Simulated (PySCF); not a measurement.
Gas-phase reaction: 2 BCl3 + 3 O + 3 H2O → 2 B(OH)3 + 3 Cl2

Method: PySCF energies (xtb for GFN2) plus ideal-gas RRHO corrections (1 bar). † marks an energy on the PBE0/def2-TZVP geometry and frequencies; other levels use their own. CCSD(T) freezes the core. Open shells (unrestricted): O (multiplicity 3, electronic degeneracy 9); the rest are closed-shell singlets. GFN2 has no spin-polarisation term. Spin-orbit splitting is ignored; it lowers the true energy and changes the entropy of O. B3LYP is the form with VWN-RPA correlation. CCSD(T) isn't extrapolated to the basis-set limit; its ΔH°(298 K) is -1034.7 kJ in def2-SVP and -1139.0 kJ in def2-TZVPP. The harmonic model lacks anharmonicity and excited electronic states, which grow with temperature; levels with a mode under 35 cm⁻¹ are left out. Internal rotation in B(OH)3 is treated as a harmonic vibration of one conformer, which makes the entropy rough.

ΔH° and ΔS° at 298 K: B3LYP/def2-TZVP† -1225 kJ, -422 J/K; CCSD(T)/def2-TZVPP† -1139 kJ, -422 J/K; GFN2-xTB -2501 kJ, -426 J/K; HF/def2-TZVP† -588 kJ, -422 J/K.

Question: With the heat capacities included, give log10 K (1 bar) at 600, 1000, 1600, 1800, 2500 K from B3LYP/def2-TZVP†, CCSD(T)/def2-TZVPP†, GFN2-xTB, HF/def2-TZVP†.

Answer: 
```csv
T (K),B3LYP/def2-TZVP†,CCSD(T)/def2-TZVPP†,GFN2-xTB,HF/def2-TZVP†
600,84.3,76.9,195.2,28.9
1000,41.5,37.0,107.9,8.2
1600,17.5,14.7,58.9,-3.2
1800,13.1,10.7,49.9,-5.3
2500,3.3,1.6,29.7,-10.0
```
